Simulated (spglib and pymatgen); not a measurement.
```
CELL_PARAMETERS angstrom
      7.73256     0.00000     0.00000
     -3.86628     6.69659     0.00000
      0.00000     0.00000     4.05351
ATOMIC_POSITIONS crystal
  Ce 0.40872 0.00000 0.50000
  Ce 0.59128 0.59128 0.50000
  Ce 0.00000 0.40872 0.50000
  Cd 0.75081 0.00000 0.00000
  Cd 0.24919 0.24919 0.00000
  Cd 0.00000 0.75081 0.00000
  Pd 0.33333 0.66667 0.00000
  Pd 0.66667 0.33333 0.00000
  Pd 0.00000 0.00000 0.50000
```

**Question.** Compute the reciprocal basis b1, b2, b3 (a_i·b_j = 2π δ_ij).

**Answer.** rows in 1/Å:
```
0.8126  0.4691  0.0000
0.0000  0.9383  0.0000
0.0000  0.0000  1.5501
```

Zone volume 1.182 Å⁻³.

**Question.** How many irreducible k-points remain of a Γ-centred 7×7×11 mesh, with time reversal?

**Answer.** 48 of 539.

Coordinates from mp-1079977 of the Materials Project (computed, not measured). Worked out with spglib and pymatgen to 0.01 Å.
